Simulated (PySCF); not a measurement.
Gas-phase reaction: 3 SnF2 + 6 H = 2 SnH3F + SnF4

Computed with PySCF (xtb for GFN2) and rigid-rotor harmonic-oscillator thermochemistry at 1 bar. † marks an energy on the PBE0/def2-TZVP geometry and frequencies; other levels use their own. MP2 and CCSD(T) freeze the core. Open shells (unrestricted): H (multiplicity 2); the rest are closed-shell singlets. GFN2 has no spin-polarisation term. B3LYP is the form with VWN-RPA correlation. Sn: scalar-relativistic def2 core potential, no spin-orbit coupling. SnH3F: computed as isolated molecules; such fragments, hydroxides, amides, oligomers or adducts are transient or little studied in the gas. MP2 isn't extrapolated to the basis-set limit; its ΔH°(298 K) is -1059.5 kJ in def2-SVP and -1041.0 kJ in def2-TZVPP. CCSD(T) isn't extrapolated to the basis-set limit; its ΔH°(298 K) is -1106.3 kJ in def2-SVP and -1143.5 kJ in def2-TZVPP. The harmonic model lacks anharmonicity and excited electronic states, which grow with temperature; levels with a mode under 35 cm⁻¹ are left out.

```csv
level,"ΔE electronic, kJ","ΔH°(298 K), kJ","ΔS°(298 K), J/K","ΔG°(800 K), kJ"
B3LYP/def2-TZVP†,-1138,-1056,-681,-497
BLYP/def2-TZVP†,-1065,-983,-681,-424
CCSD(T)/def2-SVP†,-1188,-1106,-681,-547
GFN2-xTB,-898,-830,-664,-288
M06-2X/def2-TZVP†,-1196,-1114,-681,-555
MP2/def2-TZVPP†,-1123,-1041,-681,-482
PBE/def2-SVP,-1093,-1016,-677,-461
PBE0/def2-QZVP†,-1153,-1071,-681,-512
PBE0/def2-SVP†,-1143,-1061,-681,-502
```
ΔH° is lowest at M06-2X/def2-TZVP† and highest at GFN2-xTB. No reference value is set beside these.
